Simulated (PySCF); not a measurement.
Gas-phase reaction: 3 SiCl2 + 2 SiF4 = 2 SiCl3F + 3 SiF2

Energies from PySCF, thermal terms from the rigid-rotor harmonic-oscillator model, ideal gas at 1 bar. † marks an energy on the PBE0/def2-TZVP geometry and frequencies. CCSD(T) freezes the core. All species are closed-shell singlets. CCSD(T) isn't extrapolated to the basis-set limit.

HF/def2-TZVP† gives ΔH°(298 K) = 70 kJ.

What do ωB97X-V/def2-TZVP†, CCSD(T)/def2-TZVPP†, PBE0/def2-SVP† give?

ωB97X-V/def2-TZVP†: 6 kJ; CCSD(T)/def2-TZVPP†: 42 kJ; PBE0/def2-SVP†: 28 kJ. For scale, ΔH°(298 K) is 70 kJ at this level, 14 kJ at ωB97M-V/def2-TZVP†, and runs from 6 to 92 kJ over the 20 levels computed.
